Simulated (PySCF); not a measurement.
Gas-phase reaction: 2 AlCl₃ + 3 H₂ = Al₂H₆ + 6 Cl

Computed with PySCF and rigid-rotor harmonic-oscillator thermochemistry at 1 bar. † marks an energy on the PBE0/def2-TZVP geometry and frequencies. MP2 freezes the core. Open shells (unrestricted): Cl (multiplicity 2); the rest are closed-shell singlets. Spin-orbit splitting is ignored; it lowers the true energy and changes the entropy of Cl. Al₂H₆: computed as isolated molecules; such fragments, hydroxides, amides, oligomers or adducts are transient or little studied in the gas. MP2 isn't extrapolated to the basis-set limit.

MP2/def2-TZVPP† gives ΔH°(298 K) = 2086 kJ.

Question: What do ωB97M-V/def2-TZVP†, LDA/def2-TZVP†, PBE/def2-TZVP† give?

Answer: ωB97M-V/def2-TZVP†: 2033 kJ; LDA/def2-TZVP†: 2225 kJ; PBE/def2-TZVP†: 2023 kJ. For scale, ΔH°(298 K) is 2086 kJ at this level, 2033 kJ at ωB97M-V/def2-TZVP†, and runs from 1500 to 2225 kJ over the 19 levels computed.
